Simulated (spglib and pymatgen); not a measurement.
```
Er2InPd2
1.0
    7.69302     0.00000     0.00000
    0.00000     7.69302     0.00000
    0.00000     0.00000     3.59888
Er In Pd
4 2 4
Direct
  0.82751   0.32751   0.50000
  0.17249   0.67249   0.50000
  0.67249   0.82751   0.50000
  0.32751   0.17249   0.50000
  0.00000   0.00000   0.00000
  0.50000   0.50000   0.00000
  0.12829   0.37171   0.00000
  0.87171   0.62829   0.00000
  0.62829   0.12829   0.00000
  0.37171   0.87171   0.00000
```

Q: Give the reciprocal lattice vectors (with 2π) and the volume of the Brillouin zone.

A: rows in 1/Å:
```
0.8167  0.0000  0.0000
0.0000  0.8167  0.0000
0.0000  0.0000  1.7459
```

Zone volume 1.165 Å⁻³.

Q: Reduce the Γ-centred 6×6×12 Monkhorst–Pack mesh by symmetry and time reversal: how many points are left?

A: 70 of 432.

Structure: Materials Project mp-12689, relaxed with DFT. Worked out with spglib and pymatgen to 0.01 Å.
